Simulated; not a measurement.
Consider the strain energy of C, cell A over cell B. The value is E(A) − E(B), in meV per atom.

A: C (I4₁/amd), 8 atoms in the cell, strained: lattice held at the given values, k-point mesh 8×8×8 on the run's own vectors.
```yaml
crystal:
  lattice:
    - [3.91682, 0.00000, 0.00000]
    - [0.00000, 3.53226, 0.00000]
    - [0.00000, 0.00000, 3.53226]
  atoms:
    - { symbol: C, position: [0.50000, 0.00000, 0.50000] }
    - { symbol: C, position: [0.25000, 0.25000, 0.25000] }
    - { symbol: C, position: [0.50000, 0.50000, 0.00000] }
    - { symbol: C, position: [0.25000, 0.75000, 0.75000] }
    - { symbol: C, position: [0.00000, 0.00000, 0.00000] }
    - { symbol: C, position: [0.75000, 0.25000, 0.75000] }
    - { symbol: C, position: [0.00000, 0.50000, 0.50000] }
    - { symbol: C, position: [0.75000, 0.75000, 0.25000] }
```

B: C (diamond, Fd-3m), 8 atoms in the cell, strained: lattice held at the given values, k-point mesh 8×8×8 on the run's own vectors.
```xyz
8
Lattice="3.5608 0.0000 0.0000 0.0000 3.5608 0.0000 0.0000 0.0000 3.5608" Properties=species:S:1:pos:R:3 pbc="T T T"
C      1.7804     0.0000     1.7804
C      0.8902     0.8902     0.8902
C      1.7804     1.7804     0.0000
C      0.8902     2.6706     2.6706
C      0.0000     0.0000     0.0000
C      2.6706     0.8902     2.6706
C      0.0000     1.7804     1.7804
C      2.6706     2.6706     0.8902
```

All numbers come from an electronic-structure code, plane waves with PAW, its PAW set soft_1, cutoff 420 eV, 500 eV for r2SCAN. The structures are at rest with PBE, within the held lattices; other levels are single points on them. HSE06 runs on coarser k-point meshes, mended by the PBE difference between the two meshes. Neutral cells; Fermi-Dirac smearing of at most 0.05 eV in the solids, energies taken to zero width. The lattices are those relaxed with PBE or held as stated, so at other levels the solids can be strained, which adds to the spread. A dispersion term (D3(BJ), or D4 for r2SCAN) was computed beside these levels and is taken off wherever the name lacks it. Space groups of crystals are read within 0.01 Å. Static lattices, no vibrational contributions. Cells are local rest points, mostly with their start's symmetry. No phonons were computed, so the higher form may be unstable once its symmetry is let go.

### Question
Give the value at the level r2SCAN.

### Answer
179 meV/atom for A less B, so C (diamond, Fd-3m) (B) lies lower.

### Question
List the value at the remaining levels and say how far they part.

### Answer
```csv
Level,value (meV/atom),less r2SCAN
PBE,160,-19
HSE06,196,17
```

The levels shown span 36 meV/atom, from PBE (160) to HSE06 (196).
